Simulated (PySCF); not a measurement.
A series of substituents X on one scaffold: ethyl-X. Gas-phase values, no solvent. One relaxed conformer stands for each flexible species; it need not be the lowest. Strings in code marks are SMILES.

The four lowest singlet excitations (Tamm–Dancoff). The numbers are results of B3LYP-D3(BJ)/def2-TZVP (PySCF), not measurements. B3LYP has the VWN-RPA correlation part, as in Gaussian. Excitations are Tamm–Dancoff values on a coarser integration grid. The basis has no diffuse functions, so Rydberg states are missing or too high.

| state | energy (eV) | wavelength (nm) | oscillator strength |
|---|---|---|---|
| S1 | 9.16 | 135 | 0.009 |
| S2 | 9.78 | 127 | 0.001 |
| S3 | 9.81 | 126 | 0.055 |
| S4 | 10.14 | 122 | 0.050 |

Task: Say which member gives these states.
A) `CCC(F)F` (C–C–C–F torsion 179°)
B) `CC[SeH]` (C–C–Se–H torsion 63°)
C) `BCC`
D) `CCN`

Result: A, `CCC(F)F` (C–C–C–F torsion 179°)
